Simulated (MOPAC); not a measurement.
MOPAC input (MNDO):

```
MNDO 1SCF CHARGE=1 GEO-OK AUX(PRECISION=9) THREADS=1
C2HN2

N    -0.00000000 1   -0.00000000 1   -1.72022924 1
C    -0.00000000 1   -0.00000000 1   -0.58190494 1
C     0.00000000 1    0.00000000 1    0.78307236 1
N     0.00000000 1    0.00000000 1    1.93863969 1
H    -0.00000000 1   -0.00000000 1   -2.73587765 1
```

Output:

```
 *******************************************************************************
 **                                                                           **
 **                              MOPAC v23.2.5                                **
 **                                                                           **
 *******************************************************************************
 ** MOPAC's Digital Object Identifier: https://doi.org/10.5281/zenodo.6511958 **
 **                                                                           **
 ** Please cite the open-source release paper for use of this MOPAC version:  **
 ** J. E. Moussa and J. J. P. Stewart (2026)                                  **
 ** MOPAC: An open-source semiempirical molecular orbital program             **
 ** J. Open Source Softw., 11(119), 8025, https://doi.org/10.21105/joss.08025 **
 *******************************************************************************

                              MNDO CALCULATION RESULTS

 *******************************************************************************
 *  MNDO       - The MNDO Hamiltonian to be used
 *  GEO-OK     - OVERRIDE INTERATOMIC DISTANCE AND OTHER SAFETY CHECKS
 *
 *
 *
 *                 CHARGE ON SYSTEM = +1
 *
 *
 *
 *  1SCF       - DO 1 SCF AND THEN STOP
 *  AUX        - OUTPUT AUXILIARY INFORMATION
 *******************************************************************************
MNDO 1SCF CHARGE=1 GEO-OK AUX(PRECISION=9) THREADS=1
 C2HN2

   ATOM   CHEMICAL          X               Y               Z
  NUMBER   SYMBOL      (ANGSTROMS)     (ANGSTROMS)     (ANGSTROMS)

     1       N         -0.00000000  *  -0.00000000  *  -1.72022924  *
     2       C         -0.00000000  *  -0.00000000  *  -0.58190494  *
     3       C          0.00000000  *   0.00000000  *   0.78307236  *
     4       N          0.00000000  *   0.00000000  *   1.93863969  *
     5       H         -0.00000000  *  -0.00000000  *  -2.73587765  *

          CARTESIAN COORDINATES

    NO.       ATOM           X           Y           Z

     1         N         -0.0000     -0.0000     -1.7202
     2         C         -0.0000     -0.0000     -0.5819
     3         C          0.0000      0.0000      0.7831
     4         N          0.0000      0.0000      1.9386
     5         H         -0.0000     -0.0000     -2.7359

  H: (MNDO): M.J.S. DEWAR, W. THIEL, J. AM. CHEM. SOC., 99, 4899, (1977)
  C: (MNDO): M.J.S. DEWAR, W. THIEL, J. AM. CHEM. SOC., 99, 4899, (1977)
  N: (MNDO): M.J.S. DEWAR, W. THIEL, J. AM. CHEM. SOC., 99, 4899, (1977)

           Empirical Formula: C2 H N2  =     5 atoms

      MOLECULAR POINT GROUP   :   C*v

      RHF CALCULATION, NO. OF DOUBLY OCCUPIED LEVELS = 9

 -------------------------------------------------------------------------------
 MNDO 1SCF CHARGE=1 GEO-OK AUX(PRECISION=9) THREADS=1
 C2HN2

     1SCF WAS SPECIFIED, SO BFGS WAS NOT USED
     SCF FIELD WAS ACHIEVED

                              MNDO CALCULATION
                                                       MOPAC v23.2.5 Linux

          FINAL HEAT OF FORMATION =        272.77499 KCAL/MOL =    1141.29055 KJ/MOL

          COSMO AREA              =         88.74 SQUARE ANGSTROMS
          COSMO VOLUME            =         69.42 CUBIC ANGSTROMS

          IONIZATION POTENTIAL    =         19.310026 EV
          HOMO LUMO ENERGIES (EV) =        -19.310 -6.747
          NO. OF FILLED LEVELS    =          9
          MOLECULAR WEIGHT        =         53.0433         POINT GROUP:  C*v

          MOLECULAR DIMENSIONS (Angstroms)

            Atom       Atom       Distance
            H     5    N     4     4.67452
            H     5    N     4     0.00000
            N     1    C     2     0.00000

          SCF CALCULATIONS        =          1

   ATOM   CHEMICAL          X               Y               Z
  NUMBER   SYMBOL      (ANGSTROMS)     (ANGSTROMS)     (ANGSTROMS)

     1       N         -0.00000000  *  -0.00000000  *  -1.72022924  *
     2       C         -0.00000000  *  -0.00000000  *  -0.58190494  *
     3       C          0.00000000  *   0.00000000  *   0.78307236  *
     4       N          0.00000000  *   0.00000000  *   1.93863969  *
     5       H         -0.00000000  *  -0.00000000  *  -2.73587765  *

                             CARTESIAN COORDINATES

   1    N       -0.000000000    -0.000000000    -1.720229240
   2    C       -0.000000000    -0.000000000    -0.581904940
   3    C        0.000000000     0.000000000     0.783072360
   4    N        0.000000000     0.000000000     1.938639690
   5    H       -0.000000000    -0.000000000    -2.735877650

           Empirical Formula: C2 H N2  =     5 atoms

      MOLECULAR POINT GROUP   :   C*v

                  EIGENVALUES
 -48.16087 -43.91517 -33.72385 -28.56549 -22.75850 -22.75850 -20.61534 -19.31003
 -19.31003  -6.74697  -6.74697  -5.39269  -3.74196  -3.74196  -2.78165   0.14479
   0.96784

              NET ATOMIC CHARGES AND DIPOLE CONTRIBUTIONS

  ATOM NO.   TYPE          CHARGE      No. of ELECS.   s-Pop       p-Pop
    1          N          -0.046431        5.0464     1.44683     3.59960
    2          C           0.516637        3.4834     1.13594     2.34742
    3          C          -0.116072        4.1161     1.17427     2.94180
    4          N           0.246546        4.7535     1.82376     2.92970
    5          H           0.399320        0.6007     0.60068
 DIPOLE           X         Y         Z       TOTAL
 POINT-CHG.     0.000     0.000    -4.695     4.695
 HYBRID        -0.000    -0.000    -1.383     1.383
 SUM           -0.000    -0.000    -6.078     6.078

          ATOMIC ORBITAL ELECTRON POPULATIONS

     Atom    s        px        py        pz
    1  N   1.44683   1.26757   1.26757   1.06446
    2  C   1.13594   0.76605   0.76605   0.81532
    3  C   1.17427   1.04254   1.04254   0.85672
    4  N   1.82376   0.92384   0.92384   1.08202
    5  H   0.60068

 **********************
 *                    *
 * JOB ENDED NORMALLY *
 *                    *
 **********************

 == MOPAC DONE ==
```

The dipole moment of an ion depends on the origin.
